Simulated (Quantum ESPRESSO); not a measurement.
A self-consistent single point of CoPt (P4/mmm, 2 atoms in the cell) with Quantum ESPRESSO

Computed with PBEsol, PSlibrary ultrasoft (PBE) pseudopotentials (plane waves; Quantum ESPRESSO).

This input was run:

```fortran
&CONTROL
    calculation = 'scf',
    outdir = './work',
    pseudo_dir = './',
    tprnfor = .true.,
    tstress = .true.,
/
&SYSTEM
    ibrav = 0,
    nat = 2,
    ntyp = 2,
    ecutwfc = 50,
    ecutrho = 500,
    occupations = 'smearing',
    smearing = 'marzari-vanderbilt',
    degauss = 0.019992,
    nspin = 2,
    starting_magnetization(1) = 0.333,
    starting_magnetization(2) = 0.100,
    input_dft = 'pbesol',
/
&ELECTRONS
    conv_thr = 1.0d-10,
    mixing_beta = 0.5,
/
ATOMIC_SPECIES
Co    58.9332  Co.pbe-n-rrkjus_psl.1.0.0.UPF
Pt   195.0840  Pt.pbe-n-rrkjus_psl.1.0.0.UPF
CELL_PARAMETERS {angstrom}
   2.69928300     0.00000000     0.00000000
   0.00000000     2.69928300     0.00000000
   0.00000000     0.00000000     3.75502200
ATOMIC_POSITIONS {bohr}
Co    0.00000000    0.00000000    0.00000000
Pt    2.55045280    2.55045280    3.54798159
K_POINTS {automatic}
10 10 7  0 0 0
```

Log, with long lists cut:

```
     file Co.pbe-n-rrkjus_psl.1.0.0.UPF: wavefunction(s)  3D renormalized
     file Pt.pbe-n-rrkjus_psl.1.0.0.UPF: wavefunction(s)  6S renormalized

     Message from routine setup:
     using ibrav=0 with symmetry is DISCOURAGED, use correct ibrav instead
     G-vector sticks info
     --------------------
     sticks:   dense  smooth     PW     G-vecs:    dense   smooth      PW
     Sum        1041     421    137                34787     8819    1635

     bravais-lattice index     =            0
     lattice parameter (alat)  =       5.1009  a.u.
     unit-cell volume          =     184.6316 (a.u.)^3
     number of atoms/cell      =            2
     number of atomic types    =            2
     number of electrons       =        19.00
     number of Kohn-Sham states=           14
     kinetic-energy cutoff     =      50.0000  Ry
     charge density cutoff     =     500.0000  Ry
     scf convergence threshold =      1.0E-10
     mixing beta               =       0.5000
     number of iterations used =            8  plain     mixing
     Exchange-correlation= PBESOL
                           (   1   4  10   8   0   0   0)

     crystal axes: (cart. coord. in units of alat)
               a(1) = (   1.000000   0.000000   0.000000 )
               a(2) = (   0.000000   1.000000   0.000000 )
               a(3) = (   0.000000   0.000000   1.391118 )

     reciprocal axes: (cart. coord. in units 2 pi/alat)
               b(1) = (  1.000000  0.000000  0.000000 )
               b(2) = (  0.000000  1.000000  0.000000 )
               b(3) = (  0.000000  0.000000  0.718846 )

     ./Co.pbe-n-rrkjus_psl.1.0.0.UPF
     Pseudo is Ultrasoft + core correction, Zval =  9.0
     Using radial grid of 1193 points,  6 beta functions with:
     Q(r) pseudized with 0 coefficients

     ./Pt.pbe-n-rrkjus_psl.1.0.0.UPF
     Pseudo is Ultrasoft + core correction, Zval = 10.0
     Using radial grid of 1277 points,  6 beta functions with:
     Q(r) pseudized with 0 coefficients

     atomic species   valence    mass     pseudopotential
     Co                9.00    58.93320     Co( 1.00)
     Pt               10.00   195.08400     Pt( 1.00)

     Starting magnetic structure
     atomic species   magnetization
     Co              0.333
     Pt              0.100

     16 Sym. Ops., with inversion, found

   Cartesian axes

     site n.     atom                  positions (alat units)
         1        Co     tau(   1) = (   0.0000000   0.0000000   0.0000000  )
         2        Pt     tau(   2) = (   0.5000000   0.5000000   0.6955592  )

     number of k points=    84  Marzari-Vanderbilt smearing, width (Ry)=  0.0200
                       cart. coord. in units 2pi/alat
        k(    1) = (   0.0000000   0.0000000   0.0000000), wk =   0.0014286
        k(    2) = (   0.0000000   0.0000000   0.1026923), wk =   0.0028571
        k(    3) = (   0.0000000   0.0000000   0.2053846), wk =   0.0028571
   [... 81 lines left out ...]

     Dense  grid:    34787 G-vectors     FFT dimensions: (  40,  40,  54)

     Smooth grid:     8819 G-vectors     FFT dimensions: (  24,  24,  32)

     Initial potential from superposition of free atoms

     starting charge      18.9996, renormalised to      19.0000

     Self-consistent Calculation

     iteration #  1     ecut=    50.00 Ry     beta= 0.50
     Davidson diagonalization with overlap
     ethr =  1.00E-02,  avg # of iterations =  3.8

     total energy              =    -139.39982480 Ry
     estimated scf accuracy    <       2.60836094 Ry

     total magnetization       =     1.57 Bohr mag/cell
     absolute magnetization    =     1.57 Bohr mag/cell

     iteration #  2     ecut=    50.00 Ry     beta= 0.50
     Davidson diagonalization with overlap
     ethr =  1.00E-02,  avg # of iterations =  3.2

     total energy              =    -139.57685452 Ry
     estimated scf accuracy    <      21.17073650 Ry

     total magnetization       =     1.02 Bohr mag/cell
     absolute magnetization    =     1.03 Bohr mag/cell

     iteration #  3     ecut=    50.00 Ry     beta= 0.50
     Davidson diagonalization with overlap
     ethr =  1.00E-02,  avg # of iterations =  2.4

     total energy              =    -140.91689906 Ry
     estimated scf accuracy    <       0.97171936 Ry

     total magnetization       =     2.56 Bohr mag/cell
     absolute magnetization    =     2.58 Bohr mag/cell

   [... 13 blocks of this kind left out ...]

     iteration # 17     ecut=    50.00 Ry     beta= 0.50
     Davidson diagonalization with overlap
     ethr =  1.56E-12,  avg # of iterations =  2.0

     total energy              =    -141.00949451 Ry
     estimated scf accuracy    <          1.3E-10 Ry

     total magnetization       =     2.36 Bohr mag/cell
     absolute magnetization    =     2.53 Bohr mag/cell

     iteration # 18     ecut=    50.00 Ry     beta= 0.50
     Davidson diagonalization with overlap
     ethr =  6.69E-13,  avg # of iterations =  1.8

     Magnetic moment per site  (integrated on atomic sphere of radius R)
     atom   1 (R=0.409)  charge=  7.8613  magn=  1.9973
     atom   2 (R=0.409)  charge=  7.7954  magn=  0.4418

     End of self-consistent calculation

     Number of k-points >= 100: set verbosity='high' to print the bands.

     the Fermi energy is    15.1824 ev

!    total energy              =    -141.00949451 Ry
     estimated scf accuracy    <          1.5E-11 Ry
     smearing contrib. (-TS)   =      -0.00029379 Ry
     internal energy E=F+TS    =    -141.00920072 Ry

     The total energy is F=E-TS. E is the sum of the following terms:
     one-electron contribution =      12.13346253 Ry
     hartree contribution      =      18.32819489 Ry
     xc contribution           =     -55.96012712 Ry
     ewald contribution        =    -115.51073103 Ry

     total magnetization       =     2.36 Bohr mag/cell
     absolute magnetization    =     2.53 Bohr mag/cell

     convergence has been achieved in  18 iterations

     Forces acting on atoms (cartesian axes, Ry/au):

     atom    1 type  1   force =     0.00000000    0.00000000    0.00000000
     atom    2 type  2   force =     0.00000000    0.00000000    0.00000000

     Total force =     0.000000     Total SCF correction =     0.000000

          total   stress  (Ry/bohr**3)                   (kbar)     P=     -110.37
  -0.00069809   0.00000000   0.00000000         -102.69        0.00        0.00
   0.00000000  -0.00069809   0.00000000            0.00     -102.69        0.00
   0.00000000   0.00000000  -0.00085469            0.00        0.00     -125.73

   JOB DONE.
```

The run converged in 18 iterations.

The starting cell comes from a database of computed structures (which also holds hypothetical and non-ambient phases and stackings), without a prior relaxation at this level. Its lattice was rescaled by a random factor within 2.5 % of one. The magnetic order is the one reached from the typed start; others were not searched systematically. With a pressure of about -11 GPa the cell is away from its equilibrium volume at this level.

Cost on one core of a shared machine: roughly 30 s.
